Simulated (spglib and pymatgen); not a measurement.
```cif
data_Cs4O24Te4V4
_chemical_formula_sum 'Cs4 V4 Te4 O24'
_space_group_name_H-M_alt 'Imma'
_space_group_IT_number 74
_space_group_name_Hall '-I 2b 2'
_cell_length_a 7.11835
_cell_length_b 7.27384
_cell_length_c 10.18267
_cell_angle_alpha 90.000
_cell_angle_beta 90.000
_cell_angle_gamma 90.000
loop_
_atom_site_label
_atom_site_type_symbol
_atom_site_symmetry_multiplicity
_atom_site_Wyckoff_symbol
_atom_site_fract_x
_atom_site_fract_y
_atom_site_fract_z
_atom_site_occupancy
Cs1 Cs 4 e 0.00000 0.25000 0.37958 1
V1 V 4 d 0.25000 0.25000 0.75000 1
Te1 Te 4 a 0.00000 0.00000 0.00000 1
O1 O 4 e 0.00000 0.25000 0.07783 1
O2 O 4 e 0.00000 0.25000 0.69942 1
O3 O 16 j 0.19659 0.56151 0.12351 1
```

### Question
Do the factor-group analysis of the Γ-point phonons.

### Answer
Point group mmm, 18 atoms in the primitive cell, 54 modes. Γ = 6Ag + 3B1g + 6B2g + 6B3g + 5Au + 10B1u + 9B2u + 9B3u. Acoustic: B1u + B2u + B3u. IR active: 9B1u + 8B2u + 8B3u. Raman active: 6Ag + 3B1g + 6B2g + 6B3g. Silent: 5Au. (Labels as in phonopy's character tables, standard setting.)

Coordinates from mp-1225864 of the Materials Project (computed, not measured). (spglib and pymatgen; tolerance 0.01 Å.)
